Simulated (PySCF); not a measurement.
Bonds broken one at a time in the series CF3-X. Isolated molecules, 0 K electronic values unless said otherwise. One relaxed conformer stands for each flexible species; it need not be the lowest. Strings in code marks are SMILES.

Level of theory: PBE-D3(BJ)/def2-TZVP // B3LYP-D3(BJ)/def2-TZVP (PySCF). 

| species | dipole moment (D) | highest occupied spin orbital (eV) |
|---|---|---|
| radical fragment (`C[C](F)F`) | 1.88 | -4.78 |
| whole molecule (`FC(F)(F)F`) | 0.00 | – |
| whole molecule (`ClC(F)(F)F`) | 0.27 | – |
| radical fragment (`[C](I)(F)F`) | … | … |
| whole molecule (`FC(F)(F)[SiH3]`) | 2.00 | – |
| radical fragment (`B[C](F)F` (H–B–C–F torsion 180°)) | – | -6.03 |
| radical fragment (`F[C](F)[GeH3]`) | 1.50 | -4.71 |
| whole molecule (`[SeH]C(F)(F)F`) | 1.24 | – |

Question: Complete the blanks.

Answer: 
- radical fragment (`[C](I)(F)F`), dipole moment (D): 0.36
- radical fragment (`[C](I)(F)F`), highest occupied spin orbital (eV): -5.57
